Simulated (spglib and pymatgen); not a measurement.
Simulated powder pattern, Co Kα, λ = 1.79026 Å (kinematic, ideal powder, no thermal factors, no anomalous dispersion; the 14 strongest lines at most, above 1 %, up to 2θ = 90°):

```csv
2θ (°),I/Imax (%)
17.91,96
18.26,100
20.25,25
21.24,39
29.51,41
32.46,16
34.11,15
34.18,15
34.31,17
37.87,31
41.17,36
43.26,21
52.49,14
57.17,18
```

Task: To which candidate does the pattern belong?
A. K2ReCl5O, Pnma (No. 62), a = 13.5470 Å, b = 10.1846 Å, c = 6.9673 Å, α = β = γ = 90.00°
B. K2Nb3Cl7O5, C2/c (No. 15), a = 17.0885 Å, b = 8.9994 Å, c = 11.3173 Å, α = γ = 90.00°, β = 112.84°
C. K4Cu4Cl10O, C2/c (No. 15), a = 14.6631 Å, b = 14.8872 Å, c = 8.9124 Å, α = γ = 90.00°, β = 104.03°

Result: A, K2ReCl5O, Pnma (No. 62), a = 13.5470 Å, b = 10.1846 Å, c = 6.9673 Å, α = β = γ = 90.00°

Other candidates: K2Nb3Cl7O5, DFT-relaxed, Materials Project mp-559790; K4Cu4Cl10O, DFT-relaxed, Materials Project mp-561512.

Structure: Materials Project mp-556347, relaxed with DFT. (spglib and pymatgen; tolerance 0.01 Å.)
